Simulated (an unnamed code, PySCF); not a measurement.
Gas-phase reaction (SMILES): CCC=O → [CH2]C + [CH]=O; the C-C bond at the site shown breaks (other sites are not compared here).

Structures are relaxed separately at B3LYP-D3(BJ)/def2-TZVP in the unnamed code, one conformer each, not searched for the lowest. Valence correlation only, unless marked. UHF or UKS for open shells. Spin-orbit coupling is left out. Non-relativistic. Basis-set limits of correlation are two-point, X^-3; Hartree-Fock from the larger set. [CCSD(T)-MP2]/basis is that difference in the basis named. Thermal terms are rigid-rotor harmonic-oscillator values from B3LYP-D3(BJ) frequencies (PySCF) at 298.15 K and 1 atm. 1 Eh = 627.5095 kcal/mol. Electronic entropy comes from spin alone.

```
species  E, RI-MP2/CBS(aug-cc-pVTZ,aug-cc-pVQZ)+[CCSD(T)-MP2]/aug-cc-pVTZ (unnamed code) (Eh)  E, PBE0-D4/def2-TZVPD (unnamed code + dftd4) (Eh)  H - E (Eh)  G - E (Eh)
-------  ------------------------------------------------------------------------------  -------------------------------------------  ----------  ----------
CCC=O                                                                        -192.92776                                   -192.99725     0.09000     0.05683
[CH2]C                                                                        -79.04414                                    -79.08450     0.06403     0.03493
[CH]=O                                                                       -113.74046                                   -113.77270     0.01675    -0.00871
```

Q: Work out ΔE and ΔH, ΔG, ΔS and the equilibrium constant at 298.15 K at the first level, then ΔH at the second.

A: 
1. ΔE = [(-79.04414) + (-113.74046)] - [(-192.92776)] = 0.14316 Eh = 89.8 kcal/mol at RI-MP2/CBS(aug-cc-pVTZ,aug-cc-pVQZ)+[CCSD(T)-MP2]/aug-cc-pVTZ.
2. The terms H - E add up to -0.00922 Eh, so ΔH = (0.14316 + (-0.00922))×627.5095 = 84.0 kcal/mol.
3. The terms G - E add up to -0.03061 Eh, so ΔG = 70.6 kcal/mol, and ΔS = (-0.00922 - (-0.03061))×627509.5/298.15 = 45.0 cal/(mol K).
4. log10 K = -ΔG/(RT ln 10) = -51.8, with RT ln 10 = 1.3642 kcal/mol.
5. With ΔH and ΔS taken as constant, ΔG changes sign near ΔH/ΔS = 1870 K, a rough figure that leaves out heat capacities.
6. At PBE0-D4/def2-TZVPD the same steps give ΔE = 87.9 and ΔH = 82.1 kcal/mol, a shift of -1.9 from the first level.
7. Tabulated enthalpies of formation (CCC=O -44.4 kcal/mol, CRC Handbook; [CH2]C 28.9 kcal/mol, G2/97 table; [CH]=O 10.0 kcal/mol, G2/97 table) give ΔH = 83.3, so the errors are +0.7 and -1.2 kcal/mol; the tables hold anharmonic motion, scalar relativity, spin-orbit effects, and any other conformers, which both levels lack, and core correlation, which the frozen-core level lacks. G2/97 and CRC values are older and not checked against later work.
